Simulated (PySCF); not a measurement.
ClGeH3Zn, SMILES [Cl][Zn][GeH3]. Atoms are numbered in the order given.

```xyz
6

Zn     0.0000     0.0000    -0.5974
Cl     0.0000     0.0000    -2.7301
Ge     0.0000     0.0000     1.7900
H      1.2465     0.7197     2.3506
H     -1.2465     0.7197     2.3506
H      0.0000    -1.4394     2.3506
```
Charge 0, spin multiplicity 1.

Geometry: B3LYP-D3(BJ)/def2-SVP. The structure was generated by enumeration; whether it is a known compound was not checked.

Calculation: PBE0/pcSseg-1 run with PySCF.

GIAO shieldings, no solvent; atoms alike by connectivity are averaged. δ = σ(ref) − σ: ³⁵Cl against HCl (σ = 945.9 ppm); ⁷³Ge against GeH4 (σ = 1658.3 ppm); ¹H against TMS (σ = 31.56 ppm), references at their B3LYP-D3(BJ)/def2-TZVP geometries, non-relativistic (without spin–orbit terms, shifts of atoms bonded to Cl or Br come out too high).

Computed chemical shifts:
```csv
nucleus,atoms,count,δ (ppm)
³⁵Cl,Cl2,1,2.7
⁷³Ge,Ge3,1,-81.1
¹H,"H4, H5, H6",3,3.70
```
